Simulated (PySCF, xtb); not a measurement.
C3H8O, SMILES CC(C)O. Other conformers were not sampled.

Harmonic wavenumbers (cm⁻¹) from GFN2-xTB run with xtb at its own minimum, in rising order: 175, 222, 296, 353, 397, 479, 865, 938, 968, 980, 1082, 1155, 1178, 1248, 1327, 1353, 1398, 1409, 1474, 1489, 1493, 1500, 2820, 3016, 3038, 3045, 3049, 3050, 3056, 3555.

**Question.** What does PySCF 2.14.0 with PBE-D3(BJ)/def2-SVP give at its own minimum? (The exact figures need the calculation; the answer reports its results.)

**Answer.** 225, 270, 309, 353, 406, 473, 817, 892, 914, 948, 1062, 1127, 1149, 1234, 1311, 1327, 1344, 1372, 1403, 1410, 1424, 1434, 2868, 2959, 2977, 3046, 3063, 3069, 3081, 3704. Paired by order, the mean absolute difference is 40 cm⁻¹ and the zero-point energies are 66.3 and 65.7 kcal/mol.
